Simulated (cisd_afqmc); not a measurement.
Input (AFQMC/HF/cc-pV(T+d)Z; cisd_afqmc is a phaseless AFQMC code with CISD trial states that reads the integrals written by the unnamed code): A basis named .json is the Basis Set Exchange file of that set.

Input for the unnamed code:
```python
import cisd_afqmc

open("ham.yaml", "w").write("""\
crystal:
  periodic: [false, false, false]
  atoms:
    - {symbol: Al, position_ang: [-0.00000000, -0.00000000, -0.65793774]}
    - {symbol: F, position_ang: [0.00000000, 0.00000000, 0.95035451]}
basis:
  gaussian:
    orbitals: cc-pV_T+d_Z.json
total_charge: 1
magnetization: {spin_polarized: true, initial_magnetization: 1}
correlation: {method: ccsd, electrons: outside_noble_gas, hamiltonian_folder: ham}
""")
rep = cisd_afqmc.dft("ham.yaml")
e_ccsd = rep["correlation"]["coupled_cluster"]["energy"]["hartree"]
out = cisd_afqmc.run("ham", e_ccsd, trial="HF", walkers=100, populations=8, threads=8, dt=0.005, steps=40, early=24, settle=10, least=32,
    cut=5e-5, rank_cut=2e-4, target=0.0004, seconds=1500, seed=3, memory=17280, gpu=False)
```

Output:

```
orbitals 63, occupied [5, 4], factors 320 of 429, rank of the doubles 1 of 526
E(HF) = -341.158656
E(CCSD) on the cut factors = -341.440618, shift to the whole factors -0.000011
Energy of the trial state on the determinant = -341.158656
  tau behind 7.2 of longer steps, mean of the populations' last blocks
   2.0  -341.45755
   4.0  -341.45361
   6.0  -341.44915
   8.0  -341.44879
  10.0  -341.45690
  12.0  -341.44465
  14.0  -341.45052
  16.0  -341.45257
  18.0  -341.45835
  20.0  -341.45838
  22.0  -341.45174
  24.0  -341.44830
  26.0  -341.45208
  28.0  -341.44720
  30.0  -341.44471
  32.0  -341.44468
  34.0  -341.44552
  36.0  -341.44942
  38.0  -341.46100
  40.0  -341.45827
  42.0  -341.45335
  44.0  -341.44713
  46.0  -341.45678
  48.0  -341.45741
  50.0  -341.45325
  52.0  -341.45711
  54.0  -341.45270
  56.0  -341.45069
  58.0  -341.44213
  60.0  -341.44973
  62.0  -341.45652
  64.0  -341.44905
  66.0  -341.44811
  68.0  -341.44460
  70.0  -341.44984
  72.0  -341.45429
  74.0  -341.45305
  76.0  -341.45677
blocks 3261 (0 outliers left out), error by blocks joined: 1: 0.00050, 2: 0.00058, 4: 0.00064, 8: 0.00071, 16: 0.00072
E(AFQMC/HF) = -341.45173 +/- 0.00072
```
